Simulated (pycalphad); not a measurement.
Source of the numbers: pycalphad with the COST 507 light-alloy database (1999); pressure 1 atm. The data set is of 1999 and partly superseded. Amounts are mole fractions of atoms.

Alloy Al-13.83Mg (at.%). At 567 °C the liquid holds 18.8 and the fcc solid 6.44 at.% Mg; the final invariant liquid holds 36.2 at.%.

Task: Use the Scheil equation x_L = x₀ f_L^(k−1) with a constant partition coefficient to estimate the liquid left at the invariant point, and compare with a stepwise Scheil-Gulliver run on the full database.

Result: k = 0.34, so f_L = (36.2/13.83)^(1/(k − 1)) ≈ 0.23. The stepwise run (steps of 4 K), in which k changes along the path, leaves 0.21 at 450 °C.
